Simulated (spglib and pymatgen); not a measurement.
Total pair distribution g(r) of the ideal crystal, all pairs weighted alike, broadened by a Gaussian of σ = 0.08 Å:

```
r (Å)  g(r)
-----  ----
2.4    0.00
2.5    0.03
2.6    0.41
2.7    1.91
2.8    3.14
2.9    1.75
3.0    0.39
3.1    0.71
3.2    0.89
3.3    0.41
3.4    0.85
3.5    1.36
3.6    1.42
3.7    1.19
3.8    1.31
3.9    2.12
4.0    2.78
4.1    2.23
4.2    1.37
4.3    0.38
4.4    0.55
4.5    1.02
4.6    0.67
4.7    0.45
4.8    1.01
4.9    1.34
5.0    1.04
5.1    0.47
5.2    0.30
5.3    0.64
5.4    0.95
5.5    0.61
5.6    0.55
5.7    0.53
5.8    0.35
5.9    0.35
6.0    0.45
```

### Question
Which structure gives this pair distribution?
(A) CdInBr3, Pnma (No. 62), a = 9.5805 Å, b = 4.1404 Å, c = 15.5144 Å, α = β = γ = 90.00°
(B) MgInBr3, Pnma (No. 62), a = 9.5484 Å, b = 3.9566 Å, c = 15.4548 Å, α = β = γ = 90.00°
(C) In5S5Br, Pmn2₁ (No. 31), a = 3.9575 Å, b = 9.1479 Å, c = 15.1072 Å, α = β = γ = 90.00°
(D) Zr(InBr3)2, P4/mnc (No. 128), a = b = 7.3215 Å, c = 11.0301 Å, α = β = γ = 90.00°

### Answer
A, CdInBr3, Pnma (No. 62), a = 9.5805 Å, b = 4.1404 Å, c = 15.5144 Å, α = β = γ = 90.00°

Other candidates: In5S5Br, DFT-relaxed, Materials Project mp-510347; MgInBr3, DFT-relaxed, Materials Project mp-29483; Zr(InBr3)2, DFT-relaxed, Materials Project mp-610738.

Structure: Materials Project mp-505222, relaxed with DFT. Analysis: spglib and pymatgen, 0.01 Å.
